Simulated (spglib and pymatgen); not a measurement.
```yaml
crystal:
  lattice:
    - [-4.86345, 4.86345, 4.86345]
    - [4.86345, -4.86345, 4.86345]
    - [4.86345, 4.86345, -4.86345]
  atoms:
    - { symbol: Ce, position: [0.87500, 0.25000, 0.12500] }
    - { symbol: Ce, position: [0.75000, 0.37500, 0.62500] }
    - { symbol: Ce, position: [0.62500, 0.75000, 0.37500] }
    - { symbol: Ce, position: [0.25000, 0.12500, 0.87500] }
    - { symbol: Ce, position: [0.12500, 0.87500, 0.25000] }
    - { symbol: Ce, position: [0.37500, 0.62500, 0.75000] }
    - { symbol: Cu, position: [0.37500, 0.25000, 0.62500] }
    - { symbol: Cu, position: [0.75000, 0.87500, 0.12500] }
    - { symbol: Cu, position: [0.12500, 0.75000, 0.87500] }
    - { symbol: Cu, position: [0.25000, 0.62500, 0.37500] }
    - { symbol: Cu, position: [0.62500, 0.37500, 0.25000] }
    - { symbol: Cu, position: [0.87500, 0.12500, 0.75000] }
    - { symbol: Sb, position: [0.66060, 0.50000, 0.00000] }
    - { symbol: Sb, position: [0.50000, 0.00000, 0.16060] }
    - { symbol: Sb, position: [0.00000, 0.66060, 0.50000] }
    - { symbol: Sb, position: [0.33940, 0.33940, 0.33940] }
    - { symbol: Sb, position: [0.83940, 0.83940, 0.83940] }
    - { symbol: Sb, position: [0.00000, 0.16060, 0.50000] }
    - { symbol: Sb, position: [0.50000, 0.00000, 0.66060] }
    - { symbol: Sb, position: [0.16060, 0.50000, 0.00000] }
```

Problem. Give it as an XYZ file.

Solution. 
```xyz
20
Lattice="-4.8635 4.8635 4.8635 4.8635 -4.8635 4.8635 4.8635 4.8635 -4.8635" Properties=species:S:1:pos:R:3 pbc="T T T"
Ce    -2.4317     3.6476     4.8635
Ce     1.2159     4.8635     2.4317
Ce     2.4317     1.2159     4.8635
Ce     3.6476     4.8635    -2.4317
Ce     4.8635    -2.4317     3.6476
Ce     4.8635     2.4317     1.2159
Cu     2.4317     3.6476     0.0000
Cu     1.2159     0.0000     7.2952
Cu     7.2952     1.2159     0.0000
Cu     3.6476     0.0000     2.4317
Cu     0.0000     2.4317     3.6476
Cu     0.0000     7.2952     1.2159
Sb     4.0824     5.6445     0.7811
Sb    -1.6507     3.2128     1.6507
Sb     0.7811     4.0824     5.6445
Sb     1.6507     1.6507     1.6507
Sb     4.0824     4.0824     4.0824
Sb     3.2128     1.6507    -1.6507
Sb     0.7811     5.6445    -0.7811
Sb     1.6507    -1.6507     3.2128
```

Structure: Materials Project mp-1189165, relaxed with DFT. Analysis: spglib and pymatgen, 0.01 Å.
